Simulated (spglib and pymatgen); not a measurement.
VInO4: monoclinic, a = 4.7954 Å, b = 5.7196 Å, c = 5.0291 Å, α = 90.00°, β = 92.61°, γ = 90.00°.

**Question.** Compute d for (012) and (131) and their interplanar angle.

**Answer.** d(012) = 2.300 Å, d(131) = 1.662 Å, angle between normals 48.1°; both lie in the zone [-5 2 -1].

**Question.** Compute d for (-2 3 2) and (111) and their interplanar angle.

**Answer.** d(-2 3 2) = 1.299 Å, d(111) = 2.917 Å, angle between normals 71.5°; both lie in the zone [1 4 -5].

**Question.** Give the spacings of the planes (0 2 -1) and (1 1 -1) and the angle between them.

**Answer.** d(0 2 -1) = 2.485 Å, d(1 1 -1) = 3.015 Å, angle between normals 42.2°; both lie in the zone [-1 -1 -2].

Structure: Materials Project mp-1102003, relaxed with DFT. Analysis: spglib and pymatgen, 0.01 Å.
